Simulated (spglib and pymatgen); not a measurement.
```
CELL_PARAMETERS angstrom
      5.17442    -3.00963     0.00000
      5.17442     3.00963     0.00000
     -1.92218     0.00000     8.11114
ATOMIC_POSITIONS crystal
  Sr 0.20978 0.49454 0.35302
  Sr 0.79022 0.50546 0.64698
  Sr 0.50546 0.79022 0.14698
  Sr 0.49454 0.20978 0.85302
  In 0.86677 0.13323 0.25000
  In 0.13323 0.86677 0.75000
  Pt 0.00086 0.72442 0.99782
  Pt 0.99914 0.27558 0.00218
  Pt 0.27558 0.99914 0.50218
  Pt 0.72442 0.00086 0.49782
```

Question: Compute the reciprocal basis b1, b2, b3 (a_i·b_j = 2π δ_ij).

Answer: rows in 1/Å:
```
 0.6071  -1.0438   0.1439
 0.6071   1.0438   0.1439
 0.0000   0.0000   0.7746
```

Zone volume 0.9819 Å⁻³.

Question: How many irreducible k-points remain of a Γ-centred 9×9×6 mesh, with time reversal?

Answer: 140 of 486.

Structure: Materials Project mp-20393, relaxed with DFT. By spglib and pymatgen, symprec 0.01 Å.
